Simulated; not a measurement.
DFT, PBE, plane waves, the program's default PAW files: BN, long cell, atoms displaced (from the phase in space group 1, mp-714851) (B20N20), 40 atoms. Basis and mesh were picked for this test and aren't claimed converged.

```
Property                                                           Result
------------------------------  -----------------------------------------
cell                            2.51, 2.51, 65.48 Å; 101.1, 101.1, 119.8°
distance to the nearest atom                               1.29 to 1.41 Å
task                                                         single point
k mesh                                                              8×8×1
hamiltonian.xc                                                        pbe
kind of files                                                         paw
scf.occupations.method                                        fermi_dirac
scf.occupations.width                                             0.05 eV
scf.initial_density.chi_scale                                         0.1
output.forces                                                        true
binding of workers (--pin)                                            off
k-point pools (--kpoint-pools)                                          1
memory maximum (--max-ram)                                           8GiB
accuracy                                                 medium (default)
basis.precision                                            auto (default)
basis.xc_grid                                                 2 (default)
scf.eigensolver.kind                                       auto (default)
scf.convergence.dr2_threshold                       3.29945e-07 (default)
scf.lower_state_search                                    light (default)
k-points after symmetry                                                34
bands at the start                                                    120
electrons                                                             160
plane waves at Γ                                                     6465
cutoff (eV)                                                           420
FFT grid                                                        18×18×450
symmetry operations                                                     1
```

Settings of this run: scf.mixing.algorithm = auto, scf.mixing.preconditioner = none; 4 threads.

```tsv
iteration	dr2 (eV)	Hψ
1	7.50e1	18614
2	9.82e0	9529
3	1.83e1	7993
4	1.93e5	32000
5	1.71e3	9712
6	5.11e2	5487
7	1.42e2	4633
8	1.61e1	4873
9	1.17e0	5005
10	9.12e-1	4273
11	5.77e-1	3827
12	3.54e-1	5422
13	1.63e-1	4748
14	1.19e-1	4105
15	9.71e-2	4590
16	5.85e-2	6877
17	3.67e-2	5762
18	1.26e-2	7176
19	2.71e-3	8587
20	1.59e-3	8130
21	2.08e-5	5631
22	8.19e-6	6266
23	4.44e-7	5323
24	8.17e-8	30507
```

It converged after 24 SCF iterations (all cycles of the run, searches included).

### Question
Which change of one setting makes this cycle converge in far fewer steps?

### Answer
This is not unique; one that fits is scf.mixing.preconditioner = resta (9 SCF iterations (all cycles of the run, searches included)) or scf.mixing.preconditioner = local_kerker (10 SCF iterations (all cycles of the run, searches included)) or scf.mixing.preconditioner = kerker_dos (10 SCF iterations (all cycles of the run, searches included)), all else kept. The other changes of this size gave: scf.mixing.preconditioner = auto (default) (14); scf.mixing.preconditioner = ldos (17); scf.mixing.algorithm = broyden (29); scf.mixing.preconditioner = kerker (56). The first change moves the result by: energy under 0.001 meV/atom, forces (largest component) 0.099 meV/Å. Counts are of single runs.

Keys are those of the program.
